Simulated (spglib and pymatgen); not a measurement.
**LuZnSn₂ in P4/nmm**

```cif
data_Lu2Sn4Zn2
_chemical_formula_sum 'Lu2 Zn2 Sn4'
_space_group_name_H-M_alt 'P4/nmm :1'
_space_group_IT_number 129
_space_group_name_Hall 'P 4ab 2ab -1ab'
_cell_length_a 4.32791
_cell_length_b 4.32791
_cell_length_c 9.74529
_cell_angle_alpha 90.000
_cell_angle_beta 90.000
_cell_angle_gamma 90.000
loop_
_space_group_symop_operation_xyz
  'x, y, z'
  '-y+1/2, x+1/2, z'
  '-x, -y, z'
  'y+1/2, -x+1/2, z'
  'x+1/2, -y+1/2, -z'
  '-y, -x, -z'
  '-x+1/2, y+1/2, -z'
  'y, x, -z'
  '-x+1/2, -y+1/2, -z'
  'y, -x, -z'
  'x+1/2, y+1/2, -z'
  '-y, x, -z'
  '-x, y, z'
  'y+1/2, x+1/2, z'
  'x, -y, z'
  '-y+1/2, -x+1/2, z'
loop_
_atom_site_label
_atom_site_type_symbol
_atom_site_symmetry_multiplicity
_atom_site_Wyckoff_symbol
_atom_site_fract_x
_atom_site_fract_y
_atom_site_fract_z
_atom_site_occupancy
Lu1 Lu 2 c 0.50000 0.00000 0.24924 1
Zn1 Zn 2 b 0.50000 0.50000 0.50000 1
Sn1 Sn 2 a 0.00000 0.00000 0.00000 1
Sn2 Sn 2 c 0.00000 0.50000 0.31000 1
```

Q: What layers does a cut along (100) meet, and what is the surface unit cell?

A: Surface mesh 4.328 Å × 9.745 Å, angle 90.0°, area 42.18 Å². The stacking repeats (up to a lateral shift) every 4.328 Å. Layers (atoms within 0.1 Å grouped), per mesh:

```csv
layer,height (Å),atoms,gap to next (Å)
1,0.00,Lu Sn2 Zn,2.16
2,2.16,Lu Sn2 Zn,2.16
```

Structure: Materials Project mp-1079133, relaxed with DFT. By spglib and pymatgen, symprec 0.01 Å.
